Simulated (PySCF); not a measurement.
Gas-phase reaction: B2O2 ⇌ B2O + O

Method: PySCF energies plus ideal-gas RRHO corrections (1 bar). Table values come from the NASA 1993 polynomials. After a fit of one offset per element over all species, the range-separated, M06-2X, PBE0/def2-QZVP and CCSD(T)/def2-TZVPP enthalpies, where run, lie to one side of the table for B2O (+77 kJ/mol): a fault of the table's entry, another state or a shared error of the levels is possible; this was not checked at source. S°(298 K) at PBE0/def2-TZVP differs from the NASA 1993 table for B2O (+19 J/mol/K); whether the harmonic model or the table's entry is off was not settled. † marks an energy on the PBE0/def2-TZVP geometry and frequencies; other levels use their own. MP2 and CCSD(T) freeze the core. 6-31G* has spherical d functions here. Open shells (unrestricted): O (multiplicity 3, electronic degeneracy 9); the rest are closed-shell singlets. Spin-orbit splitting is ignored; it lowers the true energy and changes the entropy of O. For this reaction the table lies outside the span of B3LYP, CCSD(T), M06-2X, MP2, PBE0, r2SCAN, ωB97M-V, ωB97X-V in their largest bases here; which side is off was not settled. MP2 isn't extrapolated to the basis-set limit; its ΔH°(298 K) is 957.2 kJ in def2-SVP and 943.6 kJ in def2-TZVPP. CCSD(T) isn't extrapolated to the basis-set limit; its ΔH°(298 K) is 864.8 kJ in def2-SVP and 849.7 kJ in def2-TZVPP. The harmonic model lacks anharmonicity and excited electronic states, which grow with temperature; levels with a mode under 35 cm⁻¹ are left out. Strong static correlation: B2O. Soft modes under 120 cm⁻¹ make the harmonic entropy rough for B2O. The table's entry may be an old estimate for B2O2, B2O (not checked at source). Warning, large T1 diagnostic: B2O2 (CCSD(T)/def2-TZVPP†).

ΔH° and ΔS° at 298 K: table 801 kJ, 146 J/K; CCSD(T)/def2-TZVPP† 850 kJ, 161 J/K; HF/6-31G* 596 kJ, 150 J/K; MP2/def2-SVP† 957 kJ, 161 J/K.

**Question.** With the heat capacities included, give log10 K at 800, 1600, 1800, 2000, 2500 K for each.

**Answer.** 
```json
[
 {"T (K)": "800", "table": "-44.7", "CCSD(T)/def2-TZVPP†": "-46.9", "HF/6-31G*": "-30.9", "MP2/def2-SVP†": "-54.0"},
 {"T (K)": "1600", "table": "-18.6", "CCSD(T)/def2-TZVPP†": "-19.1", "HF/6-31G*": "-11.4", "MP2/def2-SVP†": "-22.6"},
 {"T (K)": "1800", "table": "-15.7", "CCSD(T)/def2-TZVPP†": "-16.0", "HF/6-31G*": "-9.2", "MP2/def2-SVP†": "-19.1"},
 {"T (K)": "2000", "table": "-13.4", "CCSD(T)/def2-TZVPP†": "-13.5", "HF/6-31G*": "-7.4", "MP2/def2-SVP†": "-16.4"},
 {"T (K)": "2500", "table": "-9.3", "CCSD(T)/def2-TZVPP†": "-9.1", "HF/6-31G*": "-4.3", "MP2/def2-SVP†": "-11.3"}
]
```
Ten kJ in ΔG° is worth 0.65 decades in K at 800 K and 0.21 at 2500 K. Holding ΔH° and ΔS° at their 298 K values would give -9.1 (table), -9.3 (CCSD(T)/def2-TZVPP†), -4.6 (HF/6-31G*) at 2500 K.
